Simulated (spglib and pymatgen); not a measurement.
A powder of NiP$_{8}$W is trigonal.

Simulated powder pattern, Cu Kα, λ = 1.54184 Å (kinematic, ideal powder, no thermal factors, no anomalous dispersion; the 18 strongest lines at most, above 1 %, up to 2θ = 90°):

```tsv
2θ (°)	I/Imax (%)
19.34	100
20.30	15
26.24	46
28.68	65
34.82	60
34.99	60
35.39	27
39.26	24
45.71	30
45.84	23
49.33	23
50.80	48
51.04	65
54.97	34
59.38	12
70.81	20
74.88	17
78.02	14
```

Q: Assign Miller indices and find the cell.

A: Centring P, a = b = 6.226 Å, c = 8.747 Å, α = β = 90.00°, γ = 120.00°. Lines: 19.34° (1 0 -1 1), 20.30° (0002), 26.24° (1 0 -1 2), 28.68° (1 1 -2 0), 34.82° (2 0 -2 1), 34.99° (1 0 -1 3), 35.39° (2 -1 -1 2)+(1 1 -2 2), 39.26° (2 0 -2 2), 45.71° (2 1 -3 1)+(3 -1 -2 1), 45.84° (2 0 -2 3), 49.33° (2 1 -3 2)+(3 -1 -2 2), 50.80° (3 0 -3 0), 51.04° (2 -1 -1 4)+(1 1 -2 4), 54.97° (2 1 -3 3)+(3 -1 -2 3), 59.38° (2 2 -4 0), 70.81° (4 -1 -3 3)+(3 1 -4 3), 74.88° (2 2 -4 4)+(4 -2 -2 4), 78.02° (3 2 -5 1)+(5 -2 -3 1). The structure behind the pattern has space group P-31c (No. 163); the lines alone need not fix it.

Coordinates from mp-1209791 of the Materials Project (computed, not measured). Worked out with spglib and pymatgen to 0.01 Å.
